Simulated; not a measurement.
## Ag in Fd-3m

Space group Fd-3m, origin choice 1 (No. 227); a = 6.040 Å, b = 6.040 Å, c = 6.040 Å, α = 90.00°, β = 90.00°, γ = 90.00°

| atom | site | symmetry | x | y | z |
|---|---|---|---|---|---|
| Ag | 8a | -43m | 0.0000 | 0.0000 | 0.0000 |

In the conventional cell, repeated periodically, the Ag atom at (0.0000, 0.0000, 0.0000) of the first cell is replaced by Sc; no atom relaxes.

**Question.** Which space group has the crystal after this change?

**Answer.** Cubic, point group -43m (order 24, from 48), Pearson symbol cP8. Geometry alone; nothing is said of energy. Sites in one of the equivalent settings:

Space group P-43m (No. 215); a = 6.040 Å, b = 6.040 Å, c = 6.040 Å, α = 90.00°, β = 90.00°, γ = 90.00°

| atom | site | symmetry | x | y | z |
|---|---|---|---|---|---|
| Ag | 3c | -42.m | 0.0000 | 0.5000 | 0.5000 |
| Ag | 4e | .3m | 0.2500 | 0.2500 | 0.2500 |
| Sc | 1a | -43m | 0.0000 | 0.0000 | 0.0000 |

Relaxed structure: PBEsol, not spin-polarised, no dispersion term. The cell is a decorated prototype, which may or may not be a known phase. By spglib and pymatgen, symprec 0.01 Å.
